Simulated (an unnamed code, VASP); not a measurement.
# ZrAl2Se3S in two plane-wave programs

Aim: how closely do two programs agree when they are given the same cell, functional and k mesh? Of the first pair: The structure shown is the start of the unnamed-code relaxation below; VASP solves that cell, so the two are compared at the walk's first step.

Method: plane waves, with VASP 6.6.1 beside it; PBE with D3(BJ), in the unnamed code.

**1. Starting point**

The cell holds 7 atoms: 1 Zr, 1 S, 3 Se and 2 Al. Cell: a = 3.757 Å, b = 3.757 Å, c = 49.100 Å, α = 90.0°, β = 90.0°, γ = 120.0°. Vacuum lies along c.

**2. The unnamed code: relaxation, PBE with D3(BJ)**

The unnamed code runs on its default PAW (the set named soft_2) files.

The two programs are compared at the cell with which this relaxation starts, whose forces are those of its first step.

The input, input.yaml:

```yaml
crystal:
  lattice:
    - [3.7575, 0.0, 0.0]
    - [-1.87875, 3.2540904547, 0.0]
    - [0.0, 0.0, 49.1]
  atoms:
    - { symbol: Zr, position: [0.0, 0.0, 0.4190427698] }
    - { symbol: S, position: [0.3333333333, 0.6666666667, 0.449592668] }
    - { symbol: Se, position: [0.6666666667, 0.3333333333, 0.3884928717] }
    - { symbol: Al, position: [0.6666666667, 0.3333333333, 0.5878818738] }
    - { symbol: Al, position: [0.6666666667, 0.3333333333, 0.5353360489] }
    - { symbol: Se, position: [0.3333333333, 0.6666666667, 0.6115071283] }
    - { symbol: Se, position: [0.3333333333, 0.6666666667, 0.5117107943] }
  periodic: [true, true, false]
kpoints:
  mp_grid: { grid: [6, 6, 1] }
hamiltonian:
  xc: pbe
  dispersion: d3bj
scf:
  occupations: { method: fermi_dirac, width: 0.02 }
relax:
  f_tol: 0.01
  max_steps: 100
  cell: {}
```

Launch:

```
$ dft run input.yaml --threads 4 --pin off --max-ram 17510MiB --backend cpu --events-out ev --progress --plain --runs-dir out
```

Numbers of over 12 decimals in the logs are rounded to 6 here.

Log:

```text
Engine: dft, aarch64-unknown-linux-gnu
Pseudopotentials: kind: paw
Pseudopotential: Zr, paw, valence charge 12, recommended cutoff 420 eV (normal), Zr.paw
Pseudopotential: S, paw, valence charge 6, recommended cutoff 420 eV (normal), S.paw
Pseudopotential: Se, paw, valence charge 16, recommended cutoff 420 eV (normal), Se.paw
Pseudopotential: Al, paw, valence charge 3, recommended cutoff 420 eV (normal), Al.paw
Functional definition: PBE
  parameter kappa = 0.804
  parameter beta = 0.066725
  exchange = pbe_x(kappa = kappa, mu = beta*pi^2/3)
  correlation = pbe_c(beta = beta)
Crystal: 7 atoms, lattice volume = 600.358 Å³
Basis set: ecut = 420 eV, 11805 PW (Γ), exchange–correlation on 54×54×720 points (8 copies of the dense FFT grid, shifted against one another)
Bands: 44, of which v1, the nominal top of the filled ones, is band 36 counted from 1 (35 counted from 0)
Symmetry: 6 space group operations
Space group: P3m1 (ITA 156), of the structure as read, at distance tolerance 8.4e-5 Å
k-points: 7 of 36 (time reversal used)
Non-local potential: Zr, projectors of the file, l = 0: 3, l = 1: 2, l = 2: 2, l = 3: 2
Non-local potential: S, projectors of the file, l = 0: 2, l = 1: 2, l = 2: 2
Non-local potential: Se, projectors of the file, l = 0: 2, l = 1: 2, l = 2: 3, l = 3: 1
Non-local potential: Al, projectors of the file, l = 0: 2, l = 1: 2, l = 2: 1
PAW form: soft (Blöchl's): semilocal exchange-correlation on the pseudo side does not see the compensation charge
PAW one-centre angular grid: Zr, 590 points (default); XC on 64 Gauss nodes
PAW one-centre angular grid: S, 110 points (default); XC on 64 Gauss nodes
PAW one-centre angular grid: Se, 590 points (default); XC on 64 Gauss nodes
PAW one-centre angular grid: Al, 110 points (default); XC on 64 Gauss nodes
Initial density: superposition of atomic densities (neutral atoms: chi_scale 0, normalization atom), corrected by the library's trained network
Initial wavefunctions: pseudopotential atomic-orbital guess
Functional: x = pbe(κ = 0.804, μ = 0.219515), c = pbe(β = 0.066725)
SCF iter   1: F=—  HF=-22576.986455 eV  |F-HF|=—  |Δ(HF+E_count)|=         —  Δρ=1.12e-3  dr2=1.03e-1  ethr=1.77e-3  ⟨swp⟩=13.3  Hψ=1741  notcnv=0
preconditioner: auto → Resta (q_TF=auto, 1.916 Å⁻¹)  ε∞=2.2  [insulator: Δε(μ)=0.833 eV  Ē_g=8.229 eV  σ=0.020 eV  W_gap=1.00  n_scr=28 (ndim 8)  ℏωp=8.8 eV  f_vac=0.702  D(μ)=0.00/eV (n_scr^D=0)  ε∞_Penn≈2.2  vacuum switching on, ρ_ref=4.9e-3 e/Å³]
SCF iter   2: F=—  HF=-22576.972916 eV  |F-HF|=—  |Δ(HF+E_count)|=   1.35e-2  Δρ=1.19e-3  dr2=8.53e-2  ethr=1.43e-4  ⟨swp⟩=4.0  Hψ=583  notcnv=0  defer=22
SCF iter   3: F=—  HF=-22576.967500 eV  |F-HF|=—  |Δ(HF+E_count)|=   5.42e-3  Δρ=5.77e-4  dr2=2.62e-2  ethr=1.18e-4  ⟨swp⟩=3.1  Hψ=406  notcnv=0  defer=22
SCF iter   4: F=—  HF=-22576.965214 eV  |F-HF|=—  |Δ(HF+E_count)|=   2.29e-3  Δρ=2.92e-4  dr2=2.33e-3  ethr=3.65e-5  ⟨swp⟩=2.6  Hψ=466  notcnv=0  defer=21
SCF iter   5: F=—  HF=-22576.965044 eV  |F-HF|=—  |Δ(HF+E_count)|=   1.70e-4  Δρ=1.61e-4  dr2=3.61e-4  ethr=3.24e-6  ⟨swp⟩=3.0  Hψ=470  notcnv=0  defer=21
SCF iter   6: F=—  HF=-22576.965064 eV  |F-HF|=—  |Δ(HF+E_count)|=   1.98e-5  Δρ=8.63e-5  dr2=7.97e-5  ethr=5.02e-7  ⟨swp⟩=2.9  Hψ=444  notcnv=0  defer=21
SCF iter   7: F=—  HF=-22576.965103 eV  |F-HF|=—  |Δ(HF+E_count)|=   3.87e-5  Δρ=3.15e-5  dr2=9.10e-6  ethr=1.11e-7  ⟨swp⟩=2.9  Hψ=432  notcnv=0  defer=21
SCF iter   8: F=—  HF=-22576.965107 eV  |F-HF|=—  |Δ(HF+E_count)|=   3.62e-6  Δρ=1.36e-5  dr2=3.02e-6  ethr=1.26e-8  ⟨swp⟩=3.1  Hψ=531  notcnv=0  defer=21
SCF iter   9: F=—  HF=-22576.965107 eV  |F-HF|=—  |Δ(HF+E_count)|=   1.82e-7  Δρ=5.21e-6  dr2=2.31e-7  ethr=4.19e-9  ⟨swp⟩=2.7  Hψ=425  notcnv=0  defer=21
SCF iter  10: F=-22576.965107 eV  HF=-22576.965107 eV  |F-HF|=5.33e-9  |Δ(HF+E_count)|=   3.01e-7  Δρ=1.91e-6  dr2=3.45e-8  ethr=1.39e-10  ⟨swp⟩=6.6  Hψ=1284  notcnv=0
SCF 1 converged in 10 iterations: F = -22576.965107 eV  dr2 = 3.45e-8
  greatest PAW one-centre occupation: 1.000 electrons in one spin orbital (limit 2), on the Se atom at site 2 (counted from 0), in its partial waves of l = 2
relax step   1: F+E_penalty+E_count = -22576.96510706 eV  Δ(F+E_penalty+E_count) = +0.000e0 eV  max|allowed force component| = 1.717e0 eV/Å  Δτ_max = 0.0000 Å  P = -1.804 N/m  Ω = 600.358 Å³  fix = [c, alpha, beta]  reactions: c -0.000 N/m  (10 SCF iters, dr2 threshold 1.00e-7 eV, accepted)
[...]
relax step   5: F+E_penalty+E_count = -22577.17901570 eV  Δ(F+E_penalty+E_count) = -4.021e-4 eV  max|allowed force component| = 1.586e-2 eV/Å  Δτ_max = 0.0059 Å  P = -0.076 N/m  Ω = 587.988 Å³  energy of the carried Pulay correction = +4.354e-4 eV  fix = [c, alpha, beta]  reactions: c -0.000 N/m  (6 SCF iters, dr2 threshold 3.00e-7 eV, accepted)
[...]
relax step   6: F+E_penalty+E_count = -22577.17905214 eV  Δ(F+E_penalty+E_count) = -3.643e-5 eV  max|allowed force component| = 1.390e-3 eV/Å  Δτ_max = 0.0009 Å  P = +0.002 N/m  Ω = 587.649 Å³  energy of the carried Pulay correction = +4.475e-4 eV  fix = [c, alpha, beta]  reactions: c +0.000 N/m  (6 SCF iters, dr2 threshold 1.57e-8 eV, accepted)
[...]
relax step   7: F+E_penalty+E_count = -22577.17864530 eV  Δ(F+E_penalty+E_count) = +4.068e-4 eV  max|allowed force component| = 1.300e-3 eV/Å  Δτ_max = 0.0000 Å  P = -0.002 N/m  Ω = 587.649 Å³  fix = [c, alpha, beta]  reactions: c -0.000 N/m  stress off target by 2.23e-3 N/m on what of the cell is left free  SCF on the basis re-selected at this cell (its energy is not comparable with the rows above)  (8 SCF iters)
basis re-selected at this cell: Δ(F+E_penalty+E_count) = +4.068e-4 eV, ΔP = -0.004 N/m vs the last step (what re-selecting the basis moved, of the pressure what is left beyond the Pulay correction that the steps carried, after the strain that the cell walked since its last selection, with what the two solves' SCF thresholds leave and, on support functions, any second-order correction that the steps lacked; it is no measure of the basis error at this ecutwfc). The dense FFT grid was sized anew with the basis: this SCF ran on 25×25×360 points, the steps before it on 27×27×360, so part of this shift can come from that change (see relax.cell in the input reference). [rest of the remark cut]
SCF converged after 8 iterations
Free energy (F): -22577.178645 eV
Harris-Foulkes:  -22577.178645 eV  (|F-HF|=1.75e-10)
Internal energy: -22577.178645 eV  (E = F + TS)
E sigma→0 (E₀):  -22577.178645 eV
Fermi energy:    -5.409755 eV
--- Per-component energies (eV) ---
  E_band       = -2247.969281
  E_kinetic    = 841.490325
  E_local      = -292966.465804  (includes V_loc(G=0)·N_el)
  E_nonlocal   = -1660.985285
  E_hartree    = 145801.360196
  E_xc         = -651.792672
  E_vxc        = -631.778717  (∫ρ·V_xc dr)
  E_paw        = -10221.251726  (= ΣΔE_a)
  E_vpaw       = 567.051463  (= ΣTr[D̂ρ^β])
  E_aug_tail   = -0.001751  (compensation charges beyond the density's cutoff)
  E_ewald      = 136282.326202
  E_disp       = -1.858130  (pairwise vdW)
  E_smearing   = -0.000000  (= −TS)
  E_closure    = -0.000000  (closes the sum)
  Σ components = -22577.178645   (vs F -22577.178645, Δ=0.00e0)
--- Forces (eV/Å), atoms counted from 1 ---
  atom   1  Zr     0.00000000    -0.00000000    -0.00053814
  atom   2  S      0.00000000    -0.00000000    -0.00015021
  atom   3  Se     0.00000000     0.00000000     0.00129980
  atom   4  Al     0.00000000     0.00000000    -0.00000572
  atom   5  Al     0.00000000     0.00000000    -0.00109682
  atom   6  Se     0.00000000    -0.00000000     0.00025094
  atom   7  Se     0.00000000    -0.00000000     0.00023956
  max |Σ_I F_I| component: 5.81e-7 eV/Å
--- 2D stress c σ (N/m, compression-positive) ---
       -0.002233      -0.000000      -0.000000
       -0.000000      -0.002233      -0.000000
       -0.000000      -0.000000      -0.000000
  P = ½ c Tr σ = -0.0022 N/m
--- Relaxed structure (6 steps of the walk, 6 accepted, 1 SCFs on fresh bases) ---
  F+E_penalty+E_count = -22577.17864530 eV   max|allowed force component| = 1.300e-3 eV/Å   (the final SCF, on the basis selected at the relaxed cell)
  cell:  # Å, volume = 587.6486 Å³
    - [3.717516, 0.0, 0]
    - [-1.858758, 3.219463, 0]
    - [0, 0, 49.1]
  atoms:
    - { symbol: Zr, position: [-3.93304698214134e-18, 0, 0.414976] }
    - { symbol: S, position: [0.333333, 0.666667, 0.443296] }
    - { symbol: Se, position: [0.666667, 0.333333, 0.381619] }
    - { symbol: Al, position: [0.666667, 0.333333, 0.592021] }
    - { symbol: Al, position: [0.666667, 0.333333, 0.539802] }
    - { symbol: Se, position: [0.333333, 0.666667, 0.616074] }
    - { symbol: Se, position: [0.333333, 0.666667, 0.515776] }
```

Run time: 34 s. Hardware: 4 threads of Arm Neoverse V1, shared host; peak memory 1.1 GiB.

**3. VASP: single point, PBE with D3(BJ), start cell, pair 1**

The same cell, functional, mesh and smearing now go to VASP, with its own data sets.

Lines of VASP's logs that name or quote its potential files are left out.

The input, INCAR:

```
SYSTEM = ZrAl2Se3S
PREC = Accurate
ENCUT = 400
EDIFF = 1E-06
NELM = 120
ISMEAR = -1
SIGMA = 0.02
LREAL = .FALSE.
ALGO = Normal
GGA = PE
IVDW = 12
NBANDS = 28
LASPH = .TRUE.
LORBIT = 11
LWAVE = .FALSE.
LCHARG = .FALSE.
ISIF = 2
LDIPOL = .TRUE.
IDIPOL = 3
DIPOL = 0.5 0.5 0.501
LVHAR = .TRUE.
GGA_COMPAT = .FALSE.
EFERMI = MIDGAP
NELMDL = -8
KPAR = 2
```

The input, POSCAR:

```
ZrAl2Se3S
1.0
    3.7575000000      0.0000000000      0.0000000000
   -1.8787500000      3.2540900000      0.0000000000
    0.0000000000      0.0000000000     49.1000000000
Zr S Se Al
1 1 3 2
Direct
    0.0000000000      0.0000000000      0.4190427699
    0.3333334358      0.6666668715      0.4495926680
    0.6666667179      0.3333334358      0.3884928717
    0.3333334358      0.6666668715      0.6115071283
    0.3333334358      0.6666668715      0.5117107943
    0.6666667179      0.3333334358      0.5878818737
    0.6666667179      0.3333334358      0.5353360489
```

The input, KPOINTS:

```
Automatic mesh
0
Gamma
6 6 1
0 0 0
```

The projector-augmented-wave data sets are Zr_sv, S, Se and Al (PBE family, release 64).

Launch:

```
$ mpirun -np 2 vasp_std
```

Log:

```text
[banner, memory and clock lines left out]
running    2 mpi-ranks, on    1 nodes
 distrk:  each k-point on    1 cores,    2 groups
 distr:  one band on    1 cores,    1 groups

 POSCAR found type information on POSCAR ZrS SeAl
 POSCAR found :  4 types and       7 ions
 LDA part: xc-table for (Slater+PW92), standard interpolation
 POSCAR, INCAR and KPOINTS ok, starting setup
 FFT: planning ... GRIDC
 FFT: planning ... GRID_SOFT
 FFT: planning ... GRID
 WAVECAR not read
 entering main loop
       N       E                     dE             d eps       ncg     rms          rms(c)
DAV:   1     0.290491131231E+03    0.29049E+03   -0.13690E+04   472   0.883E+02
DAV:   2     0.447824700273E+01   -0.28601E+03   -0.27939E+03   552   0.211E+02
DAV:   3    -0.371470034784E+02   -0.41625E+02   -0.41258E+02   548   0.787E+01
DAV:   4    -0.397330653879E+02   -0.25861E+01   -0.25802E+01   644   0.173E+01
DAV:   5    -0.397902676555E+02   -0.57202E-01   -0.57174E-01   564   0.230E+00
DAV:   6    -0.397916357159E+02   -0.13681E-02   -0.13678E-02   592   0.403E-01
DAV:   7    -0.397916674262E+02   -0.31710E-04   -0.31710E-04   628   0.583E-02
DAV:   8    -0.397916686027E+02   -0.11765E-05   -0.11764E-05   568   0.104E-02    0.152E+01
DAV:   9    -0.376660135286E+02    0.21257E+01   -0.77389E+00   436   0.114E+01    0.748E+00
DAV:  10    -0.375659308732E+02    0.10008E+00   -0.10757E+00   564   0.473E+00    0.272E+00
DAV:  11    -0.375651725880E+02    0.75829E-03   -0.19267E-01   492   0.216E+00    0.971E-01
DAV:  12    -0.375654685696E+02   -0.29598E-03   -0.31973E-02   508   0.957E-01    0.378E-01
DAV:  13    -0.375650726593E+02    0.39591E-03   -0.44099E-03   540   0.347E-01    0.179E-01
DAV:  14    -0.375649682418E+02    0.10442E-03   -0.93449E-04   520   0.137E-01    0.515E-02
[...]
DAV:  21    -0.375654319217E+02   -0.39649E-04   -0.15892E-06   352   0.419E-03    0.144E-03
DAV:  22    -0.375654538721E+02   -0.21950E-04   -0.46226E-07   324   0.191E-03    0.821E-04
DAV:  23    -0.375654731235E+02   -0.19251E-04   -0.35345E-07   332   0.157E-03    0.597E-04
DAV:  24    -0.375654820154E+02   -0.88919E-05   -0.17194E-07   308   0.102E-03    0.350E-04
DAV:  25    -0.375654871549E+02   -0.51395E-05   -0.10067E-07   292   0.733E-04    0.202E-04
DAV:  26    -0.375654893152E+02   -0.21603E-05   -0.30117E-08   260   0.415E-04    0.119E-04
DAV:  27    -0.375654908036E+02   -0.14884E-05   -0.28994E-08   284   0.353E-04    0.584E-05
DAV:  28    -0.375654914342E+02   -0.63057E-06   -0.57739E-09   236   0.207E-04
   1 F= -.39456123E+02 E0= -.39456122E+02  d E =-.552727E-06
```

[end of part 1 of 2]

[Lines on the potential files, build, host, timing and source positions are cut from VASP's logs without a mark.]

[Logs are printed without paths, hosts, clocks, repeated set-up lines and the standing remarks that a program may print on its own settings, such as how far it seeks lower states.]

[Hosts, paths, dates, database ids (printed as entryN), source tags and the programs' standing remarks are cut or masked in the printed files.]

[VASP runs that did not converge can be left out without a line of their own.]
